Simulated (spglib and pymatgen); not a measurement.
Simulated powder pattern, Fe Kα, λ = 1.93735 Å (kinematic, ideal powder, no thermal factors, no anomalous dispersion; the 14 strongest lines at most, above 1 %, up to 2θ = 90°):

| 2θ (°) | I/Imax (%) |
|---|---|
| 34.30 | 46 |
| 35.38 | 46 |
| 35.85 | 35 |
| 36.34 | 93 |
| 37.88 | 45 |
| 38.21 | 59 |
| 38.50 | 47 |
| 39.28 | 37 |
| 40.09 | 24 |
| 42.31 | 31 |
| 45.28 | 30 |
| 47.29 | 100 |
| 50.40 | 45 |
| 52.24 | 25 |

Task: Which structure gives this pattern?
A. Sr(FeSb3)4, Im-3 (No. 204), a = b = c = 9.1785 Å, α = β = γ = 90.00°
B. Sr11(CdSb2)6, C2/m (No. 12), a = 33.3627 Å, b = 4.8305 Å, c = 12.7622 Å, α = γ = 90.00°, β = 109.92°
C. Yb2CdSb2, Cmc2₁ (No. 36), a = 4.6582 Å, b = 17.5208 Å, c = 7.2606 Å, α = β = γ = 90.00°
D. Yb(CdSb)2, P-3m1 (No. 164), a = b = 4.7177 Å, c = 7.6041 Å, α = β = 90.00°, γ = 120.00°

Result: B, Sr11(CdSb2)6, C2/m (No. 12), a = 33.3627 Å, b = 4.8305 Å, c = 12.7622 Å, α = γ = 90.00°, β = 109.92°

Other candidates: Yb(CdSb)2, DFT-relaxed, Materials Project mp-9257; Yb2CdSb2, DFT-relaxed, Materials Project mp-569106; Sr(FeSb3)4, DFT-relaxed, Materials Project mp-1188542.

The structure is the DFT-relaxed one (GGA, GGA+U or r2SCAN) of Materials Project entry mp-3195. Worked out with spglib and pymatgen to 0.01 Å.
